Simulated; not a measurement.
Species: C2HO2, net charge 0, doublet state. It need not be the lowest isomer of its formula. SMILES: O=[C]C=O
Coordinates optimised at B3LYP-D3(BJ)/def2-TZVP:
```xyz
5

C      0.4147     0.5016     0.0051
C      0.0786    -0.8456    -0.0088
O      0.6406     1.6312     0.0168
O     -1.1265    -1.1808    -0.0119
H      0.9280    -1.5394    -0.0163
```
Charge 0, spin multiplicity 2.

Parts of the frozen-core correlation energy in cc-pVTZ (hartree). Frozen orbitals: 4; correlated occupied orbitals by spin: 11 and 10; virtual: 119 and 120. UHF or UKS for open shells. No spin-orbit coupling. No relativistic terms.

```json
[
 {"term": "reference (HF)", "value": "-226.05835"},
 {"term": "MP2 opposite-spin", "value": "-0.53746"},
 {"term": "MP2 same-spin", "value": "-0.19110"},
 {"term": "CCSD correlation", "value": "-0.74375"},
 {"term": "(T)", "value": "-0.03548"},
 {"term": "T1 diagnostic", "value": "0.029"},
 {"term": "largest doubles amplitude", "value": "0.061"},
 {"term": "<S^2> of the reference", "value": "0.845"}
]
```
